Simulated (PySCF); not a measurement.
Gas-phase reaction: GeCl₄ + H + GeH₃ = 2 GeH₂Cl₂

Method: PySCF energies plus ideal-gas RRHO corrections (1 bar). † marks an energy on the PBE0/def2-TZVP geometry and frequencies; other levels use their own. Open shells (unrestricted): H (multiplicity 2), GeH₃ (multiplicity 2); the rest are closed-shell singlets. B3LYP is the form with VWN-RPA correlation. Ge: all electrons, no relativistic terms. GeH₃: computed as isolated molecules; such fragments, hydroxides, amides, oligomers or adducts are transient or little studied in the gas. The harmonic model lacks anharmonicity and excited electronic states, which grow with temperature; levels with a mode under 35 cm⁻¹ are left out.

```json
[
 {"level": "B3LYP/def2-TZVP†", "ΔE electronic, kJ": "-387", "ΔH°(298 K), kJ": "-366", "ΔS°(298 K), J/K": "-92", "ΔG°(1600 K), kJ": "-202"},
 {"level": "BLYP/def2-TZVP†", "ΔE electronic, kJ": "-379", "ΔH°(298 K), kJ": "-358", "ΔS°(298 K), J/K": "-92", "ΔG°(1600 K), kJ": "-194"},
 {"level": "M06-2X/def2-TZVP†", "ΔE electronic, kJ": "-372", "ΔH°(298 K), kJ": "-351", "ΔS°(298 K), J/K": "-92", "ΔG°(1600 K), kJ": "-187"},
 {"level": "PBE/def2-SVP", "ΔE electronic, kJ": "-364", "ΔH°(298 K), kJ": "-344", "ΔS°(298 K), J/K": "-93", "ΔG°(1600 K), kJ": "-179"},
 {"level": "PBE0/def2-QZVP†", "ΔE electronic, kJ": "-376", "ΔH°(298 K), kJ": "-354", "ΔS°(298 K), J/K": "-92", "ΔG°(1600 K), kJ": "-191"},
 {"level": "PBE0/def2-SVP†", "ΔE electronic, kJ": "-370", "ΔH°(298 K), kJ": "-349", "ΔS°(298 K), J/K": "-92", "ΔG°(1600 K), kJ": "-186"},
 {"level": "PBE0/def2-TZVP", "ΔE electronic, kJ": "-374", "ΔH°(298 K), kJ": "-353", "ΔS°(298 K), J/K": "-92", "ΔG°(1600 K), kJ": "-190"},
 {"level": "r2SCAN/def2-TZVP†", "ΔE electronic, kJ": "-371", "ΔH°(298 K), kJ": "-350", "ΔS°(298 K), J/K": "-92", "ΔG°(1600 K), kJ": "-187"},
 {"level": "ωB97M-V/def2-TZVP†", "ΔE electronic, kJ": "-381", "ΔH°(298 K), kJ": "-360", "ΔS°(298 K), J/K": "-92", "ΔG°(1600 K), kJ": "-197"},
 {"level": "ωB97X-V/def2-TZVP†", "ΔE electronic, kJ": "-390", "ΔH°(298 K), kJ": "-369", "ΔS°(298 K), J/K": "-92", "ΔG°(1600 K), kJ": "-205"}
]
```
ΔH° is lowest at ωB97X-V/def2-TZVP† and highest at PBE/def2-SVP. No reference value is set beside these.
